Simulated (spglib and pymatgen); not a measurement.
The cell below is in an arbitrary setting: basis, origin, orientation and order of atoms are not standard.

```yaml
crystal:
  lattice:
    - [-2.36243, -0.92283, -12.72403]
    - [-0.29017, -4.25056, -6.08715]
    - [-3.21361, -11.84953, 4.01447]
  atoms:
    - { symbol: Mo, position: [0.25465, 0.45776, 0.83475] }
    - { symbol: Mo, position: [0.61977, 0.31340, 0.22437] }
    - { symbol: Mo, position: [0.11687, 0.81630, 0.22147] }
    - { symbol: Mo, position: [0.75175, 0.96066, 0.83185] }
    - { symbol: O, position: [0.70142, 0.16129, 0.91535] }
    - { symbol: O, position: [0.48673, 0.21264, 0.76239] }
    - { symbol: O, position: [0.88479, 0.06142, 0.29383] }
    - { symbol: O, position: [0.88702, 0.97569, 0.60095] }
    - { symbol: O, position: [0.79655, 0.57740, 0.10991] }
    - { symbol: O, position: [0.48450, 0.29837, 0.45527] }
    - { symbol: O, position: [0.08179, 0.29216, 0.89515] }
    - { symbol: O, position: [0.08729, 0.97808, 0.73267] }
    - { symbol: O, position: [0.93593, 0.64428, 0.47525] }
    - { symbol: O, position: [0.28973, 0.98190, 0.16107] }
    - { symbol: O, position: [0.67010, 0.11277, 0.14087] }
    - { symbol: O, position: [0.57497, 0.69666, 0.94631] }
    - { symbol: O, position: [0.22993, 0.71628, 0.13897] }
    - { symbol: O, position: [0.43559, 0.62978, 0.58097] }
    - { symbol: O, position: [0.28423, 0.29598, 0.32355] }
    - { symbol: O, position: [0.14159, 0.55778, 0.91725] }
    - { symbol: Rb, position: [0.74174, 0.58105, 0.33409] }
    - { symbol: Rb, position: [0.62978, 0.69301, 0.72213] }
    - { symbol: Tb, position: [0.20596, 0.11683, 0.29831] }
    - { symbol: Tb, position: [0.16556, 0.15723, 0.75791] }
```

Q: Find the space group, the conventional cell and the occupied Wyckoff positions.

A: Monoclinic, point group 2/m, Pearson symbol mS48; the primitive cell holds 24 atoms. Sites, in one of the equivalent choices of origin:

Space group C2/c (No. 15); a = 10.6481 Å, b = 10.3652 Å, c = 7.7082 Å, α = γ = 90.00°, β = 130.88°

```
atom  site  symmetry       x       y       z
----  ----  --------  ------  ------  ------
Rb      4e         2  0.0000  0.1940  0.7500
Tb      4e         2  0.0000  0.2298  0.2500
Mo      8f         1  0.3052  0.0014  0.2623
O       8f         1  0.3117  0.0774  0.0667
O       8f         1  0.2700  0.3428  0.3716
O       8f         1  0.0256  0.3926  0.4710
O       8f         1  0.1287  0.0758  0.1970
```

The structure is the DFT-relaxed one (GGA, GGA+U or r2SCAN) of Materials Project entry mp-1209099. Worked out with spglib and pymatgen to 0.01 Å.
